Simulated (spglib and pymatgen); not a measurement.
MnPS$_{3}$ structure problem

This cell was written in a non-standard basis with a shifted origin.

```cif
data_Mn2P2S6
_chemical_formula_sum 'Mn2 P2 S6'
_space_group_name_H-M_alt 'P 1'
_space_group_IT_number 1
_cell_length_a 8.62877
_cell_length_b 9.93825
_cell_length_c 6.07201
_cell_angle_alpha 78.209
_cell_angle_beta 54.007
_cell_angle_gamma 37.370
loop_
_space_group_symop_operation_xyz
  'x, y, z'
loop_
_atom_site_label
_atom_site_type_symbol
_atom_site_fract_x
_atom_site_fract_y
_atom_site_fract_z
_atom_site_occupancy
Mn1 Mn 0.72330 0.77987 0.87590 1
Mn2 Mn 0.05684 0.44633 0.20882 1
P1 P 0.17410 0.16687 0.70456 1
P2 P 0.60604 0.05933 0.38016 1
S1 S 0.70839 0.03388 0.62590 1
S2 S 0.74911 0.51496 0.10410 1
S3 S 0.38556 0.35668 0.30329 1
S4 S 0.39458 0.86952 0.78143 1
S5 S 0.03103 0.71124 0.98062 1
S6 S 0.07175 0.19232 0.45882 1
```

Task: Find the space group, the conventional cell and the occupied Wyckoff positions.

Result: Monoclinic, point group 2/m, Pearson symbol mS20; the primitive cell holds 10 atoms. Sites, in one of the equivalent choices of origin:

Space group C2/m (No. 12); a = 6.0762 Å, b = 10.5146 Å, c = 7.0529 Å, α = γ = 90.00°, β = 106.48°

```json
[
 {"atom": "Mn", "site": "4g", "symmetry": "2", "x": "0.0000", "y": "0.3332", "z": "0.0000"},
 {"atom": "P", "site": "4i", "symmetry": "m", "x": "0.0538", "y": "0.0000", "z": "0.1622"},
 {"atom": "S", "site": "8j", "symmetry": "1", "x": "0.2405", "y": "0.1613", "z": "0.2391"},
 {"atom": "S", "site": "4i", "symmetry": "m", "x": "0.2564", "y": "0.5000", "z": "0.2391"}
]
```

Structure: Materials Project mp-8613, relaxed with DFT. (spglib and pymatgen; tolerance 0.01 Å.)
